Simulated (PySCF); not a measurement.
Gas-phase reaction: trisilylamine + SiO₂ + O → (H₂SiO)₃ + HSiNH₂

Computed with PySCF and rigid-rotor harmonic-oscillator thermochemistry at 1 bar. † marks an energy on the PBE0/def2-TZVP geometry and frequencies; other levels use their own. CCSD(T) freezes the core. 6-31G* has spherical d functions here. Open shells (unrestricted): O (multiplicity 3, electronic degeneracy 9); the rest are closed-shell singlets. Spin-orbit splitting is ignored; it lowers the true energy and changes the entropy of O. B3LYP is the form with VWN-RPA correlation. (H₂SiO)₃, HSiNH₂: computed as isolated molecules; such fragments, hydroxides, amides, oligomers or adducts are transient or little studied in the gas. CCSD(T) isn't extrapolated to the basis-set limit. The harmonic model lacks anharmonicity and excited electronic states, which grow with temperature; levels with a mode under 35 cm⁻¹ are left out. Internal rotation in trisilylamine, HSiNH₂ is treated as a harmonic vibration of one conformer, which makes the entropy rough. Soft modes under 120 cm⁻¹ make the harmonic entropy rough for (H₂SiO)₃. Warning, large T1 diagnostic: SiO₂ (CCSD(T)/def2-SVP†).

ΔH° and ΔS° at 298 K: B3LYP/6-31G* -932 kJ, -161 J/K; CCSD(T)/def2-SVP† -889 kJ, -163 J/K; PBE/def2-SVP -936 kJ, -163 J/K; r2SCAN/def2-TZVP† -956 kJ, -163 J/K.

Task: With the heat capacities included, give log10 K (1 bar) at 500, 600, 1000, 1200, 2000 K from B3LYP/6-31G*, CCSD(T)/def2-SVP†, PBE/def2-SVP, r2SCAN/def2-TZVP†.

Result: 
| T (K) | B3LYP/6-31G* | CCSD(T)/def2-SVP† | PBE/def2-SVP | r2SCAN/def2-TZVP† |
|---|---|---|---|---|
| 500 | 88.9 | 84.3 | 89.2 | 91.2 |
| 600 | 72.6 | 68.8 | 72.8 | 74.5 |
| 1000 | 39.9 | 37.6 | 40.0 | 41.1 |
| 1200 | 31.8 | 29.8 | 31.8 | 32.7 |
| 2000 | 15.3 | 14.1 | 15.3 | 15.8 |
